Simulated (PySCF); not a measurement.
Gas-phase reaction: 4 H3SiSiCl3 + 3 H2 → 6 SiH2Cl2 + Si2H6

Energies from PySCF, thermal terms from the rigid-rotor harmonic-oscillator model, ideal gas at 1 bar. † marks an energy on the PBE0/def2-TZVP geometry and frequencies; other levels use their own. 6-31G* has spherical d functions here. All species are closed-shell singlets. B3LYP is the form with VWN-RPA correlation. H3SiSiCl3: computed as isolated molecules; such fragments, hydroxides, amides, oligomers or adducts are transient or little studied in the gas. The harmonic model lacks anharmonicity and excited electronic states, which grow with temperature; levels with a mode under 35 cm⁻¹ are left out. Internal rotation in H3SiSiCl3, Si2H6 is treated as a harmonic vibration of one conformer, which makes the entropy rough.

```json
[
 {"level": "B3LYP/6-31G*", "ΔE electronic, kJ": "-62", "ΔH°(298 K), kJ": "-38", "ΔS°(298 K), J/K": "106", "ΔG°(2000 K), kJ": "-125"},
 {"level": "B3LYP/def2-TZVP†", "ΔE electronic, kJ": "-86", "ΔH°(298 K), kJ": "-63", "ΔS°(298 K), J/K": "98", "ΔG°(2000 K), kJ": "-135"},
 {"level": "BLYP/def2-TZVP†", "ΔE electronic, kJ": "-70", "ΔH°(298 K), kJ": "-47", "ΔS°(298 K), J/K": "98", "ΔG°(2000 K), kJ": "-120"},
 {"level": "HF/6-31G*", "ΔE electronic, kJ": "-178", "ΔH°(298 K), kJ": "-147", "ΔS°(298 K), J/K": "116", "ΔG°(2000 K), kJ": "-244"},
 {"level": "HF/def2-TZVP†", "ΔE electronic, kJ": "-177", "ΔH°(298 K), kJ": "-154", "ΔS°(298 K), J/K": "98", "ΔG°(2000 K), kJ": "-226"},
 {"level": "M06-2X/def2-TZVP†", "ΔE electronic, kJ": "-46", "ΔH°(298 K), kJ": "-23", "ΔS°(298 K), J/K": "98", "ΔG°(2000 K), kJ": "-95"},
 {"level": "r2SCAN/def2-TZVP†", "ΔE electronic, kJ": "-24", "ΔH°(298 K), kJ": "-1", "ΔS°(298 K), J/K": "98", "ΔG°(2000 K), kJ": "-73"},
 {"level": "ωB97M-V/def2-TZVP†", "ΔE electronic, kJ": "-47", "ΔH°(298 K), kJ": "-23", "ΔS°(298 K), J/K": "98", "ΔG°(2000 K), kJ": "-96"}
]
```
ΔH° is lowest at HF/def2-TZVP† and highest at r2SCAN/def2-TZVP†. No reference value is set beside these.
